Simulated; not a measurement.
Worked example: self-consistent single point of CoAl (P1, 2 atoms in the cell) in the unnamed code.

Computed with PBE (plane waves, PAW; the unnamed code).

The change in words: lattice scaled by 0.98. Reference geometry:
```
CoAl
1.0
    2.86000     0.00000     0.00000
    0.00000     2.86000     0.00000
    0.00000     0.00000     2.86000
Al Co
1 1
Cartesian
  1.42752   1.43435   1.40204
  0.00248  -0.00435   0.02796
```

Reference input (self-consistent single point, DFT, PBE, plane waves, default PAW files): kpoints.mp_grid.grid = 8 8 8; hamiltonian.xc = pbe; hamiltonian.pseudopotentials = {kind: paw} (the program's default PAW files); scf.occupations.method = gaussian; scf.occupations.width = 0.136 eV. This run's input differs from it in these lines:

```diff
@@ -2,5 +2,5 @@
   lattice:
-    - [2.860000, 0.000000, 0.000000]
-    - [0.000000, 2.860000, 0.000000]
-    - [0.000000, 0.000000, 2.860000]
+    - [2.802800, 0.000000, 0.000000]
+    - [0.000000, 2.802800, 0.000000]
+    - [0.000000, 0.000000, 2.802800]
   atoms:
```

Output (repeated stretches shortened):

```
SCF iter   1: F=—  HF=-5664.788866 eV  |F-HF|=—  |Δ(HF+E_count)|=         —  Δρ=1.24e-2  dr2=2.35e-2  ethr=1.77e-3  ⟨swp⟩=4.1  Hψ=16645  notcnv=0
all-band conjugate gradients solve this SCF's bands
preconditioner: auto → none
SCF iter   2: F=—  HF=-5664.787199 eV  |F-HF|=—  |Δ(HF+E_count)|=   1.67e-3  Δρ=6.77e-3  dr2=7.91e-3  ethr=1.17e-4  ⟨swp⟩=1.0  Hψ=5720  notcnv=0
SCF iter   3: F=—  HF=-5664.786301 eV  |F-HF|=—  |Δ(HF+E_count)|=   8.98e-4  Δρ=9.54e-4  dr2=1.41e-4  ethr=3.96e-5  ⟨swp⟩=1.0  Hψ=3645  notcnv=0
SCF iter   4: F=—  HF=-5664.786290 eV  |F-HF|=—  |Δ(HF+E_count)|=   1.10e-5  Δρ=1.84e-4  dr2=1.73e-6  ethr=7.07e-7  ⟨swp⟩=2.5  Hψ=5021  notcnv=0
SCF iter   5: F=—  HF=-5664.786358 eV  |F-HF|=—  |Δ(HF+E_count)|=   6.77e-5  Δρ=1.82e-5  dr2=2.98e-8  ethr=8.64e-9  ⟨swp⟩=2.8  Hψ=6366  notcnv=0
SCF iter   6: F=-5664.786358 eV  HF=-5664.786358 eV  |F-HF|=5.51e-10  |Δ(HF+E_count)|=   1.11e-9  Δρ=3.84e-6  dr2=1.12e-9  ethr=1.49e-10  ⟨swp⟩=2.2  Hψ=12359  notcnv=0
SCF 1 converged in 6 iterations: F = -5664.786358 eV  dr2 = 1.12e-9
Free energy (F): -5664.786358 eV
Internal energy: -5664.778156 eV  (E = F + TS)
E sigma→0 (E₀):  -5664.782257 eV
Entropy (-TS):   -0.008202 eV (-4.101 meV/atom)
Fermi energy:    15.367853 eV
--- Forces (eV/Å), atoms counted from 1 ---
  atom   1  Al     0.04276294    -0.07492196     0.47715109
  atom   2  Co    -0.04276300     0.07492206    -0.47715121
--- Stress (GPa, compression-positive) ---
       10.876405      -0.008432       0.053637
       -0.008431      10.872477      -0.093972
        0.053637      -0.093972      10.641913
  P = ⅓ Tr σ = 10.7969 GPa (107.969 kbar)
  The stress holds the Pulay correction. Without it, at fixed plane waves, as pw.x and ABINIT print it: P = 10.6771 GPa
```

The run converged in 6 iterations. Against the reference run the free energy goes up by 19.3 meV/atom, the pressure goes from -1.17 to 10.80 GPa and the largest force goes from 0.399 to 0.485 eV/Å.

The starting cell has typed, rounded lattice constants, without a prior relaxation at this level. Its atoms were displaced at random from the sites of space group no. 221. For this run, on top of that: lattice scaled by 0.98. Spin polarisation is off. With a pressure of about 11 GPa the cell is away from its equilibrium volume at this level. The unnamed code's pressure includes its estimate of the finite-basis (Pulay) stress.

Keys are those of the unnamed code.
